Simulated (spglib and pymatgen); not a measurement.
SrCu9Sn4: one structure

Space group I4/mcm (No. 140); a = b = 8.6958 Å, c = 12.5846 Å, α = β = γ = 90.00°

| atom | site | symmetry | x | y | z |
|---|---|---|---|---|---|
| Sr | 4a | 422 | 0.0000 | 0.0000 | 0.2500 |
| Cu | 16l | ..m | 0.3911 | 0.1089 | 0.1745 |
| Cu | 16k | m.. | 0.2027 | 0.0561 | 0.0000 |
| Cu | 4d | m.mm | 0.0000 | 0.5000 | 0.0000 |
| Sn | 16l | ..m | 0.1844 | 0.3156 | 0.1251 |

Primitive lattice vectors (Å):
```
-4.3479   4.3479   6.2923
 4.3479  -4.3479   6.2923
 4.3479   4.3479  -6.2923
```

Task: Compute the reciprocal basis b1, b2, b3 (a_i·b_j = 2π δ_ij).

Result: rows in 1/Å:
```
0.0000  0.7226  0.4993
0.7226  0.0000  0.4993
0.7226  0.7226  0.0000
```

Zone volume 0.5213 Å⁻³.

Task: Reduce the Γ-centred 8×8×8 Monkhorst–Pack mesh by symmetry and time reversal: how many points are left?

Result: 59 of 512.

Coordinates from mp-1192662 of the Materials Project (computed, not measured). Worked out with spglib and pymatgen to 0.01 Å.
